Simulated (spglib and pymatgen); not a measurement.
# Cs2YbCl4 structure problem

This cell was written in a non-standard basis with a shifted origin.

```xyz
7
Lattice="5.4043 0.0000 0.0000 -2.7022 2.7022 8.7073 2.7022 -2.7022 8.7073" Properties=species:S:1:pos:R:3 pbc="T T T"
Cl     0.8059     1.3121     7.2101
Cl     3.5081    -1.3901     7.2101
Cl     6.2102    -1.3901     4.4849
Cl     6.2102    -1.3901     9.9353
Cs     3.5081     1.3121     9.7196
Cs     3.5081     1.3121     4.7007
Yb     6.2102    -1.3901     7.2101
```

Q: Reduce this cell to its standard setting and name the space group.

A: Tetragonal, point group 4/mmm, Pearson symbol tI14; the primitive cell holds 7 atoms. Sites, in one of the equivalent choices of origin:

Space group I4/mmm (No. 139); a = 5.4043 Å, b = 5.4043 Å, c = 17.4145 Å, α = 90.00°, β = 90.00°, γ = 90.00°

```tsv
atom	site	symmetry	x	y	z
Cs	4e	4mm	0.0000	0.0000	0.3559
Yb	2a	4/mmm	0.0000	0.0000	0.0000
Cl	4e	4mm	0.0000	0.0000	0.1565
Cl	4c	mmm.	0.0000	0.5000	0.0000
```

Coordinates from mp-1078265 of the Materials Project (computed, not measured). Worked out with spglib and pymatgen to 0.01 Å.
